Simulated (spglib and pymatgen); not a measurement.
# Gd2TiO5 in Pnma

Space group Pnma (No. 62); a = 10.4981 Å, b = 3.7458 Å, c = 11.3439 Å, α = β = γ = 90.00°

```csv
atom,site,symmetry,x,y,z
Gd,4c,.m.,0.1366,0.2500,0.0566
Gd,4c,.m.,0.1116,0.2500,0.7222
Ti,4c,.m.,0.1771,0.2500,0.3794
O,4c,.m.,0.2600,0.2500,0.2299
O,4c,.m.,0.2242,0.2500,0.5409
O,4c,.m.,0.0068,0.7500,0.1044
O,4c,.m.,0.0117,0.2500,0.3444
O,4c,.m.,0.2351,0.7500,0.3821
```

Describe the stacking of atomic layers parallel to (010) and the surface mesh of an ideal cut.

Surface mesh 10.498 Å × 11.344 Å, angle 90.0°, area 119.09 Å². The stacking repeats (up to a lateral shift) every 3.746 Å. Layers (atoms within 0.1 Å grouped), per mesh:

```csv
layer,height (Å),atoms,formal charge,gap to next (Å)
1,0.00,Gd4 O10 Ti2,0,1.87
2,1.87,Gd4 O10 Ti2,0,1.87
```

With formal charges Gd +3, Ti +4, O -2: every layer is neutral, Tasker type I (non-polar).

Structure: Materials Project mp-557626, relaxed with DFT. Analysis: spglib and pymatgen, 0.01 Å.
